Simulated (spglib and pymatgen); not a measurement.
HgAsPd₅ in P4/mmm

Space group P4/mmm (No. 123); a = 4.0217 Å, b = 4.0217 Å, c = 7.0906 Å, α = 90.00°, β = 90.00°, γ = 90.00°

```json
[
 {"atom": "Hg", "site": "1c", "symmetry": "4/mmm", "x": "0.5000", "y": "0.5000", "z": "0.0000"},
 {"atom": "As", "site": "1b", "symmetry": "4/mmm", "x": "0.0000", "y": "0.0000", "z": "0.5000"},
 {"atom": "Pd", "site": "1a", "symmetry": "4/mmm", "x": "0.0000", "y": "0.0000", "z": "0.0000"},
 {"atom": "Pd", "site": "4i", "symmetry": "2mm.", "x": "0.0000", "y": "0.5000", "z": "0.2923"}
]
```

Question: List all atoms of the conventional cell.

Answer: 7 atoms, in fractional coordinates:

```json
[
 {"atom": "Hg", "x": "0.5000", "y": "0.5000", "z": "0.0000"},
 {"atom": "As", "x": "0.0000", "y": "0.0000", "z": "0.5000"},
 {"atom": "Pd", "x": "0.0000", "y": "0.0000", "z": "0.0000"},
 {"atom": "Pd", "x": "0.0000", "y": "0.5000", "z": "0.2923"},
 {"atom": "Pd", "x": "0.0000", "y": "0.5000", "z": "0.7077"},
 {"atom": "Pd", "x": "0.5000", "y": "0.0000", "z": "0.2923"},
 {"atom": "Pd", "x": "0.5000", "y": "0.0000", "z": "0.7077"}
]
```

Structure: Materials Project mp-1077915, relaxed with DFT. (spglib and pymatgen; tolerance 0.01 Å.)
